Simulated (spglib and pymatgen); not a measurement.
An unreduced description of a crystal follows.

```
BaYAgSe3
1.0
    2.14842    -7.17113    10.81312
    2.14842    -7.17113     0.00000
    0.00000    14.34226     0.00000
Ag Ba Se Y
2 2 6 2
Direct
  0.85244   0.49886   0.20205
  0.35244   0.99886   0.14129
  0.35244   0.99886   0.42292
  0.85244   0.49886   0.92042
  0.85244   0.49886   0.59208
  0.05235   0.29895   0.30713
  0.65253   0.69877   0.30713
  0.35244   0.99886   0.75126
  0.15253   0.19877   0.03621
  0.55235   0.79895   0.03621
  0.60244   0.74886   0.67167
  0.10244   0.24886   0.67167
```

Q: Reduce this cell to its standard setting and name the space group.

A: Orthorhombic, point group mmm, Pearson symbol oS24; the primitive cell holds 12 atoms. Sites, in one of the equivalent choices of origin:

Space group Cmcm (No. 63); a = 4.297 Å, b = 14.342 Å, c = 10.813 Å, α = 90.00°, β = 90.00°, γ = 90.00°

```json
[
 {"atom": "Ba", "site": "4c", "symmetry": "m2m", "x": "0.0000", "y": "0.2487", "z": "0.2500"},
 {"atom": "Y", "site": "4a", "symmetry": "2/m..", "x": "0.0000", "y": "0.0000", "z": "0.0000"},
 {"atom": "Ag", "site": "4c", "symmetry": "m2m", "x": "0.0000", "y": "0.5304", "z": "0.2500"},
 {"atom": "Se", "site": "8f", "symmetry": "m..", "x": "0.0000", "y": "0.6355", "z": "0.0501"},
 {"atom": "Se", "site": "4c", "symmetry": "m2m", "x": "0.0000", "y": "0.0796", "z": "0.7500"}
]
```

Coordinates from mp-6647 of the Materials Project (computed, not measured). Worked out with spglib and pymatgen to 0.01 Å.
